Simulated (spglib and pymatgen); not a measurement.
## Nd₃Cu₃Sb₄: one structure

An unreduced description of a crystal follows.

```cif
data_Cu6Nd6Sb8
_chemical_formula_sum 'Cu6 Nd6 Sb8'
_space_group_name_H-M_alt 'P 1'
_space_group_IT_number 1
_cell_length_a 9.75185
_cell_length_b 13.79120
_cell_length_c 8.44535
_cell_angle_alpha 35.264
_cell_angle_beta 125.264
_cell_angle_gamma 135.000
loop_
_space_group_symop_operation_xyz
  'x, y, z'
loop_
_atom_site_label
_atom_site_type_symbol
_atom_site_fract_x
_atom_site_fract_y
_atom_site_fract_z
_atom_site_occupancy
Cu1 Cu 0.51194 0.84630 0.46278 1
Cu2 Cu 0.26194 0.34630 0.46278 1
Cu3 Cu 0.88694 0.47130 0.71278 1
Cu4 Cu 0.76194 0.97130 0.96278 1
Cu5 Cu 0.38694 0.22130 0.21278 1
Cu6 Cu 0.01194 0.72130 0.96278 1
Nd1 Nd 0.38694 0.72130 0.21278 1
Nd2 Nd 0.26194 0.47130 0.96278 1
Nd3 Nd 0.51194 0.22130 0.96278 1
Nd4 Nd 0.88694 0.97130 0.71278 1
Nd5 Nd 0.01194 0.84630 0.46278 1
Nd6 Nd 0.76194 0.34630 0.46278 1
Sb1 Sb 0.13694 0.25328 0.80580 1
Sb2 Sb 0.97996 0.43932 0.11976 1
Sb3 Sb 0.79392 0.09630 0.11976 1
Sb4 Sb 0.63694 0.59630 0.30580 1
Sb5 Sb 0.47996 0.93932 0.61976 1
Sb6 Sb 0.63694 0.59630 0.80580 1
Sb7 Sb 0.29392 0.09630 0.61976 1
Sb8 Sb 0.13694 0.75328 0.30580 1
```

Q: What is the symmetry of this crystal? Give space group, standard cell and sites.

A: Cubic, point group -43m, Pearson symbol cI40; the primitive cell holds 20 atoms. Sites, in one of the equivalent choices of origin:

Space group I-43d (No. 220); a = b = c = 9.752 Å, α = β = γ = 90.00°

```csv
atom,site,symmetry,x,y,z
Nd,12b,-4..,0.1250,0.5000,0.2500
Cu,12a,-4..,0.0000,0.2500,0.3750
Sb,16c,.3.,0.1715,0.1715,0.1715
```

Structure: Materials Project mp-3435, relaxed with DFT. Analysis: spglib and pymatgen, 0.01 Å.
